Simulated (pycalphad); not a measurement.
All values are pycalphad results on the COST 507 light-alloy database (1999) (1 atm), not direct measurements. No gas phase is included, though pure Al would boil below 2777 °C. The data set is of 1999 and partly superseded. Diffusion is slow at the low end, where real alloys seldom reach equilibrium.

Task: How does the equilibrium phase assembly of Ta-20.18Al (wt.%) change on cooling from 2777 °C to 277 °C?

Result: 
```json
[
 {"T (°C)": "1555.8", "phases above": "LIQUID", "phases below": "AL3TA2_H + LIQUID"},
 {"T (°C)": "1553.5", "phases above": "AL3TA2_H + LIQUID", "phases below": "AL3M_D022 + AL3TA2_H"},
 {"T (°C)": "1224.9", "phases above": "AL3M_D022 + AL3TA2_H", "phases below": "AL3M_D022 + AL3TA2_L"}
]
```
Changes were sought between steps of 100 K, so a narrower field can be missed.

Database names, with the compositions (at.%) that they take in these runs: AL3TA2_H: Al 60 Ta 40; AL3M_D022: Al 75 Ta 25; AL3TA2_L: Al 60 Ta 40.
